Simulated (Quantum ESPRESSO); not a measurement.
```yaml
crystal:
  lattice:
    - [0.00000, 4.19438, 4.06980]
    - [4.19438, 0.00000, 4.06980]
    - [4.19438, 4.19438, 0.00000]
  atoms:
    - { symbol: Sr, position: [0.25000, 0.25000, 0.25000] }
    - { symbol: Sr, position: [0.75000, 0.75000, 0.75000] }
    - { symbol: Zr, position: [0.50000, 0.50000, 0.50000] }
    - { symbol: Sn, position: [0.00000, 0.00000, 0.00000] }
    - { symbol: O, position: [0.75076, 0.24924, 0.24924] }
    - { symbol: O, position: [0.24924, 0.75076, 0.75076] }
    - { symbol: O, position: [0.24924, 0.75076, 0.24924] }
    - { symbol: O, position: [0.75076, 0.24924, 0.75076] }
    - { symbol: O, position: [0.24857, 0.24857, 0.75143] }
    - { symbol: O, position: [0.75143, 0.75143, 0.24857] }
```
The cell was made here from a computed Materials Project entry: strained by -2 % along the cube axis and by +1 % across it, atoms relaxed (PBE without dispersion, pw.x of a modified build of Quantum ESPRESSO, symmetry kept). The parent is Sr2ZrSnO6 in Fm-3m; whether this form has been observed was not checked. Stability against distortions was not tested. The run has no spin polarisation.

A lattice sum over point charges, one formal value an element (Sr +2, Zr +4, Sn +4, O -2), with no Sternheimer factor, costs far less than a self-consistent run. Taken along the main axis of each site's self-consistent tensor, it gives:

```json
[
 {"site": "Sr (atoms 1, 2)", "V along that axis, point charges (a.u.)": "0.000"},
 {"site": "Zr (atom 3)", "V along that axis, point charges (a.u.)": "-0.011"},
 {"site": "Sn (atom 4)", "V along that axis, point charges (a.u.)": "-0.013"},
 {"site": "O1 (atoms 5, 6, 7, 8)", "V along that axis, point charges (a.u.)": "0.168"},
 {"site": "O2 (atoms 9, 10)", "V along that axis, point charges (a.u.)": "0.197"}
]
```

**Question.** How do the values of PBE PAW (JTH datasets; density from pw.x of Quantum ESPRESSO, gradients reconstructed from it by a script) compare?

**Answer.** 
```json
[
 {"site": "Sr", "Vzz, PAW (a.u.)": "-0.032", "PAW over point charges": "–"},
 {"site": "Zr", "Vzz, PAW (a.u.)": "-0.491", "PAW over point charges": "45"},
 {"site": "Sn", "Vzz, PAW (a.u.)": "-0.600", "PAW over point charges": "45"},
 {"site": "O1", "Vzz, PAW (a.u.)": "0.412", "PAW over point charges": "2.5"},
 {"site": "O2", "Vzz, PAW (a.u.)": "0.405", "PAW over point charges": "2.1"}
]
```
  Cores are frozen. Against all-electron runs on small test molecules, this scheme's |Vzz| missed by −2 to +6 % on O. Sr, Zr, Sn had no test against all-electron runs. Spin–orbit coupling is left out, a limit on Sn.
